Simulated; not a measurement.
Input:

Input for the program:
```yaml
crystal:
  periodic: [false, false, false]
  atoms:
    - {symbol: Si, position_ang: [0.00745665, -0.03441477, 0.64281757]}
    - {symbol: Br, position_ang: [-1.20138404, -1.73226734, -0.16477126]}
    - {symbol: Br, position_ang: [2.10477052, -0.16420213, -0.11917239]}
    - {symbol: Br, position_ang: [-0.90636913, 1.91023537, 0.02681663]}
basis:
  gaussian:
    orbitals: def2-SVPD
magnetization: {spin_polarized: true, initial_magnetization: 1}
correlation: {method: ccsd_t, electrons: outside_noble_gas}
output: {forces: true}
```

**Question.** Predict the final energy.

**Answer.** -8005.76404 Eh (CCSD(T)/def2-SVPD). The basis has 147 functions.

It need not be the lowest isomer of its formula.
